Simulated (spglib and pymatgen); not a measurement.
Space group I4/mmm (No. 139); a = b = 3.1719 Å, c = 10.1086 Å, α = β = γ = 90.00°

```csv
atom,site,symmetry,x,y,z
Mg,4e,4mm,0.0000,0.0000,0.3572
Rh,2a,4/mmm,0.0000,0.0000,0.0000
```

**Question.** Generate every atomic position in the conventional cell.

**Answer.** 6 atoms, in fractional coordinates:

```json
[
 {"atom": "Mg", "x": "0.0000", "y": "0.0000", "z": "0.3572"},
 {"atom": "Mg", "x": "0.0000", "y": "0.0000", "z": "0.6428"},
 {"atom": "Mg", "x": "0.5000", "y": "0.5000", "z": "0.1428"},
 {"atom": "Mg", "x": "0.5000", "y": "0.5000", "z": "0.8572"},
 {"atom": "Rh", "x": "0.0000", "y": "0.0000", "z": "0.0000"},
 {"atom": "Rh", "x": "0.5000", "y": "0.5000", "z": "0.5000"}
]
```

Structure: Materials Project mp-12693, relaxed with DFT. Analysis: spglib and pymatgen, 0.01 Å.
